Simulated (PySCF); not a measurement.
Gas-phase reaction: 4 SiH₂F + 2 H → 2 SiH₂F₂ + Si₂H₆

Energies from PySCF, thermal terms from the rigid-rotor harmonic-oscillator model, ideal gas at 1 bar. † marks an energy on the PBE0/def2-TZVP geometry and frequencies; other levels use their own. MP2 freezes the core. 6-31G* has spherical d functions here. Open shells (unrestricted): SiH₂F (multiplicity 2), H (multiplicity 2); the rest are closed-shell singlets. B3LYP is the form with VWN-RPA correlation. SiH₂F: computed as isolated molecules; such fragments, hydroxides, amides, oligomers or adducts are transient or little studied in the gas. MP2 isn't extrapolated to the basis-set limit; its ΔH°(298 K) is -1116.0 kJ in def2-SVP and -1149.7 kJ in def2-TZVPP. The harmonic model lacks anharmonicity and excited electronic states, which grow with temperature; levels with a mode under 35 cm⁻¹ are left out. Internal rotation in Si₂H₆ is treated as a harmonic vibration of one conformer, which makes the entropy rough.

ΔH° and ΔS° at 298 K: B3LYP/6-31G* -1153 kJ, -431 J/K; HF/6-31G* -945 kJ, -433 J/K; MP2/def2-SVP† -1116 kJ, -430 J/K; MP2/def2-TZVPP† -1150 kJ, -430 J/K.

With the heat capacities included, give log10 K (1 bar) at 500, 600, 1000, 1400, 1600 K from B3LYP/6-31G*, HF/6-31G*, MP2/def2-SVP†, MP2/def2-TZVPP†.


| T (K) | B3LYP/6-31G* | HF/6-31G* | MP2/def2-SVP† | MP2/def2-TZVPP† |
|---|---|---|---|---|
| 500 | 97.8 | 76.0 | 94.0 | 97.5 |
| 600 | 77.7 | 59.4 | 74.5 | 77.4 |
| 1000 | 37.4 | 26.3 | 35.5 | 37.2 |
| 1400 | 20.1 | 12.2 | 18.8 | 20.1 |
| 1600 | 14.8 | 7.8 | 13.6 | 14.7 |
